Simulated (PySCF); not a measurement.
NaH, SMILES [NaH].

The structure is a stationary point at B3LYP-D3(BJ)/def2-TZVPD.

Method: PySCF with TDDFT-B3LYP/def2-TZVPD.

Vertical excitations; the highest root listed may be one member of a degenerate set. Gas-phase values at a fixed geometry. State labels are in the subgroup C2v.

| state | symmetry | energy (eV) | λ (nm) | f | main pairs |
|---|---|---|---|---|---|
| S1 | A1 | 3.25 | 382 | 0.188 | HOMO→LUMO 97 % |
| S2 | B2 | 4.13 | 300 | 0.197 | HOMO→LUMO+2 (degenerate set) |
| S3 | B1 | 4.13 | 300 | 0.197 | HOMO→LUMO+1 (degenerate set) |
| S4 | A1 | 5.11 | 243 | 0.021 | HOMO→LUMO+3 83 %, HOMO→LUMO+4 15 % |
| S5 | A1 | 5.26 | 236 | 0.023 | HOMO→LUMO+4 85 %, HOMO→LUMO+3 13 % |
| S6 | B2 | 5.42 | 229 | 0.041 | HOMO→LUMO+6 (degenerate set) |
| S7 | B1 | 5.42 | 229 | 0.041 | HOMO→LUMO+5 (degenerate set) |
| S8 | A1 | 6.88 | 180 | 0.079 | HOMO→LUMO+7 95 % |
| S9 | B1 | 8.73 | 142 | 0.123 | HOMO→LUMO+9, HOMO→LUMO+11 (degenerate set) |
| S10 | B2 | 8.73 | 142 | 0.123 | HOMO→LUMO+10, HOMO→LUMO+12 (degenerate set) |
| T1 | A1 | 2.18 | 568 | 0 | HOMO→LUMO 96 % |
| T2 | B1 | 3.95 | 314 | 0 | HOMO→LUMO+1 (degenerate set) |
| T3 | B2 | 3.95 | 314 | 0 | HOMO→LUMO+2 (degenerate set) |
| T4 | A1 | 4.77 | 260 | 0 | HOMO→LUMO+3 86 % |
Triplets are in the Tamm–Dancoff approximation, which puts them higher than full response would, so one can lie above its singlet here.
